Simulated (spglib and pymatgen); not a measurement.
Space group Pnma (No. 62); a = 6.883 Å, b = 4.247 Å, c = 7.379 Å, α = β = γ = 90.00°

```
atom  site  symmetry       x       y       z
----  ----  --------  ------  ------  ------
Tm      4c       .m.  0.4965  0.2500  0.2978
Si      4c       .m.  0.1880  0.7500  0.4122
Pt      4c       .m.  0.2009  0.2500  0.5848
```

Q: Decompose the zone-centre vibrations into irreducible representations and say which are IR or Raman active.

A: Point group mmm, 12 atoms in the primitive cell, 36 modes. Γ = 6Ag + 3B1g + 6B2g + 3B3g + 3Au + 6B1u + 3B2u + 6B3u. Acoustic: B1u + B2u + B3u. IR active: 5B1u + 2B2u + 5B3u. Raman active: 6Ag + 3B1g + 6B2g + 3B3g. Silent: 3Au. (Labels as in phonopy's character tables, standard setting.)

Structure: Materials Project mp-1095501, relaxed with DFT. Analysis: spglib and pymatgen, 0.01 Å.
